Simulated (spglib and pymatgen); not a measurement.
## Dy(FeGe)$_{2}$: a form to analyse

A powder of Dy(FeGe)$_{2}$ is tetragonal.

Simulated powder pattern, Cu Kα, λ = 1.54184 Å (kinematic, ideal powder, no thermal factors, no anomalous dispersion; the 18 strongest lines at most, above 1 %, up to 2θ = 90°):

| 2θ (°) | I/Imax (%) |
|---|---|
| 16.34 | 6.6 |
| 24.20 | 6.8 |
| 32.39 | 29 |
| 33.03 | 6.6 |
| 33.77 | 82 |
| 36.48 | 100 |
| 46.45 | 51 |
| 47.96 | 45 |
| 58.65 | 33 |
| 61.27 | 11 |
| 67.80 | 16 |
| 68.99 | 30 |
| 69.31 | 6.7 |
| 77.15 | 5.2 |
| 77.93 | 7.2 |
| 79.52 | 19 |
| 87.28 | 8.1 |
| 87.57 | 14 |

Q: Index the lines and give the lattice centring and cell parameters.

A: Centring I, a = 3.9095 Å, b = 3.9095 Å, c = 10.8466 Å, α = 90.00°, β = 90.00°, γ = 90.00°. Lines: 16.34° (002), 24.20° (101), 32.39° (110), 33.03° (004), 33.77° (103), 36.48° (112), 46.45° (200), 47.96° (105), 58.65° (213), 61.27° (116), 67.80° (220), 68.99° (215), 69.31° (008), 77.15° (310), 77.93° (303), 79.52° (312), 87.28° (305), 87.57° (208). The structure behind the pattern has space group I4/mmm (No. 139); the lines alone need not fix it.

Coordinates from mp-21426 of the Materials Project (computed, not measured). Analysis: spglib and pymatgen, 0.01 Å.
